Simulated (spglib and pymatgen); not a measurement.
Space group P4/nmm, origin choice 1 (No. 129); a = b = 4.490 Å, c = 10.645 Å, α = β = γ = 90.00°

```json
[
 {"atom": "La", "site": "2c", "symmetry": "4mm", "x": "0.0000", "y": "0.5000", "z": "0.2393"},
 {"atom": "Cu", "site": "2c", "symmetry": "4mm", "x": "0.5000", "y": "0.0000", "z": "0.3654"},
 {"atom": "Cu", "site": "2a", "symmetry": "-4m2", "x": "0.0000", "y": "0.0000", "z": "0.0000"},
 {"atom": "Sn", "site": "2b", "symmetry": "-4m2", "x": "0.5000", "y": "0.5000", "z": "0.5000"},
 {"atom": "Sn", "site": "2c", "symmetry": "4mm", "x": "0.5000", "y": "0.0000", "z": "0.1254"}
]
```

In the conventional cell, repeated periodically, the La atom at (0.0000, 0.5000, 0.2393) of the first cell is removed; no atom relaxes.

What space group results, and how do the sites split?

Tetragonal, point group 4mm (order 8, from 16), Pearson symbol tP9. Sites in one of the equivalent settings:

Space group P4mm (No. 99); a = b = 4.4900 Å, c = 10.6453 Å, α = β = γ = 90.00°

```
atom  site  symmetry       x       y       z
----  ----  --------  ------  ------  ------
La      1b       4mm  0.5000  0.5000  0.7607
Cu      1a       4mm  0.0000  0.0000  0.6346
Cu      1b       4mm  0.5000  0.5000  0.3654
Cu      2c      2mm.  0.0000  0.5000  0.0000
Sn      2c      2mm.  0.0000  0.5000  0.5000
Sn      1a       4mm  0.0000  0.0000  0.8746
Sn      1b       4mm  0.5000  0.5000  0.1254
```

Coordinates from mp-636264 of the Materials Project (computed, not measured). By spglib and pymatgen, symprec 0.01 Å.
